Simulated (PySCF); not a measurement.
Gas-phase reaction: 5 vinylsilane + C ⇌ 5 CH3SiH2 + C6H5 (phenyl)

Energies from PySCF, thermal terms from the rigid-rotor harmonic-oscillator model, ideal gas at 1 bar. † marks an energy on the PBE0/def2-TZVP geometry and frequencies; other levels use their own. Open shells (unrestricted): C (multiplicity 3), CH3SiH2 (multiplicity 2), C6H5 (phenyl) (multiplicity 2); the rest are closed-shell singlets. Spin-orbit splitting is ignored; it lowers the true energy and changes the entropy of C. CH3SiH2: computed as isolated molecules; such fragments, hydroxides, amides, oligomers or adducts are transient or little studied in the gas.

```json
[
 {"level": "BLYP/def2-TZVP†", "ΔH°(298 K), kJ": "-167"},
 {"level": "PBE/def2-SVP", "ΔH°(298 K), kJ": "[?]"},
 {"level": "PBE0/def2-QZVP†", "ΔH°(298 K), kJ": "-276"},
 {"level": "PBE0/def2-SVP†", "ΔH°(298 K), kJ": "[?]"},
 {"level": "r2SCAN/def2-TZVP†", "ΔH°(298 K), kJ": "[?]"},
 {"level": "ωB97M-V/def2-TZVP†", "ΔH°(298 K), kJ": "-125"}
]
```

Complete the blanks.


- PBE/def2-SVP, ΔH°(298 K), kJ: -308
- PBE0/def2-SVP†, ΔH°(298 K), kJ: -309
- r2SCAN/def2-TZVP†, ΔH°(298 K), kJ: -282
